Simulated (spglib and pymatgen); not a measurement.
```cif
data_Nd2Ni4Sn4
_chemical_formula_sum 'Nd2 Ni4 Sn4'
_space_group_name_H-M_alt 'I4/mmm'
_space_group_IT_number 139
_space_group_name_Hall '-I 4 2'
_cell_length_a 4.39031
_cell_length_b 4.39031
_cell_length_c 10.32149
_cell_angle_alpha 90.000
_cell_angle_beta 90.000
_cell_angle_gamma 90.000
loop_
_atom_site_label
_atom_site_type_symbol
_atom_site_symmetry_multiplicity
_atom_site_Wyckoff_symbol
_atom_site_fract_x
_atom_site_fract_y
_atom_site_fract_z
_atom_site_occupancy
Nd1 Nd 2 a 0.00000 0.00000 0.00000 1
Ni1 Ni 4 d 0.00000 0.50000 0.25000 1
Sn1 Sn 4 e 0.00000 0.00000 0.36223 1
```

Which lines does a powder of this crystal give with Ag Kα radiation (λ = 0.560885 Å)?

Simulated powder pattern, Ag Kα, λ = 0.560885 Å (kinematic, ideal powder, no thermal factors, no anomalous dispersion; the 30 strongest lines at most, above 1 %, up to 2θ = 30°):

| 2θ (°) | I/Imax (%) | hkl |
|---|---|---|
| 10.37 | 37 | (110) |
| 11.89 | 100 | (103) |
| 12.10 | 44 | (112) |
| 14.68 | 63 | (200) |
| 16.25 | 16 | (114) |
| 17.27 | 17 | (105) |
| 18.93 | 57 | (213) |
| 20.82 | 23 | (220) |
| 21.48 | 23 | (116) |
| 22.74 | 15 | (215) |
| 23.31 | 8.3 | (310) |
| 23.91 | 2.0 | (206) |
| 24.04 | 14 | (303) |
| 24.15 | 12 | (312) |
| 25.11 | 5.2 | (008) |
| 26.52 | 6.7 | (314) |
| 27.17 | 4.2 | (305) |
| 27.23 | 3.5 | (118) |
| 27.52 | 1.1 | (217) |
| 28.17 | 1.2 | (226) |
| 28.28 | 16 | (323) |
| 29.21 | 13 | (208) |
| 29.28 | 1.0 | (109) |
| 29.61 | 7.3 | (400) |

Coordinates from mp-569860 of the Materials Project (computed, not measured). (spglib and pymatgen; tolerance 0.01 Å.)
